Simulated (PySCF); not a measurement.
Gas-phase reaction: 4 CF₄ + 2 C₃H₇ (i-propyl) = 3 CH₃CHF₂ + 2 C₂HF₅

Computed with PySCF (xtb for GFN2) and rigid-rotor harmonic-oscillator thermochemistry at 1 bar. † marks an energy on the PBE0/def2-TZVP geometry and frequencies; other levels use their own. 6-31G* has spherical d functions here. Open shells (unrestricted): C₃H₇ (i-propyl) (multiplicity 2); the rest are closed-shell singlets. GFN2 has no spin-polarisation term. B3LYP is the form with VWN-RPA correlation. The harmonic model lacks anharmonicity and excited electronic states, which grow with temperature; levels with a mode under 35 cm⁻¹ are left out. Internal rotation in C₃H₇ (i-propyl), CH₃CHF₂, C₂HF₅ is treated as a harmonic vibration of one conformer, which makes the entropy rough.

ΔH° and ΔS° at 298 K: B3LYP/6-31G* -120 kJ, -120 J/K; B3LYP/def2-TZVP† -166 kJ, -124 J/K; BLYP/def2-TZVP† -178 kJ, -124 J/K; GFN2-xTB -304 kJ, -120 J/K; PBE0/def2-QZVP† -144 kJ, -124 J/K.

### Question
With the heat capacities included, give log10 K (1 bar) at 500, 800, 1000, 1200, 1600 K from B3LYP/6-31G*, B3LYP/def2-TZVP†, BLYP/def2-TZVP†, GFN2-xTB, PBE0/def2-QZVP†.

### Answer
| T (K) | B3LYP/6-31G* | B3LYP/def2-TZVP† | BLYP/def2-TZVP† | GFN2-xTB | PBE0/def2-QZVP† |
|---|---|---|---|---|---|
| 500 | 6.2 | 10.9 | 12.1 | 25.5 | 8.6 |
| 800 | 1.5 | 4.3 | 5.1 | 13.6 | 2.9 |
| 1000 | -0.1 | 2.1 | 2.7 | 9.7 | 1.0 |
| 1200 | -1.1 | 0.7 | 1.2 | 7.1 | -0.2 |
| 1600 | -2.4 | -1.1 | -0.7 | 3.8 | -1.8 |
